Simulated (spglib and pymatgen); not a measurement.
Film: KRb2RhF6, Fm-3m (No. 225), a = b = c = 9.0854 Å, α = β = γ = 90.00°.

Substrate: CaF2, Fm-3m (No. 225), a = b = c = 5.5160 Å, α = β = γ = 90.00°; face (001).

Find a small coincidence cell for low-index faces of KRb2RhF6 on CaF2 (001), and its misfit.

Several could match; the one computed here: lattice matching after Zur and McGill, cells up to 250 Å², about 3 % in length and 1 % in angle, strain as put on the film; geometry alone, chemistry at the interface ignored.

```csv
film face,film meshes,substrate meshes,area (Å²),side 1 (Å),side 2 (Å),angle (°),strain 1 (%),strain 2 (%)
(001),5,13,197.8,14.06,14.06,90.0,-2.1,-2.1
(110),none,–,–,–,–,–,–,–
(111),5,12,182.6,11.03,17.44,71.6,-0.9,+2.6
(211),none,–,–,–,–,–,–,–
```

CaF2: The structure is the DFT-relaxed one (GGA, GGA+U or r2SCAN) of Materials Project entry mp-2741.

Coordinates from mp-14036 of the Materials Project (computed, not measured). By spglib and pymatgen, symprec 0.01 Å.
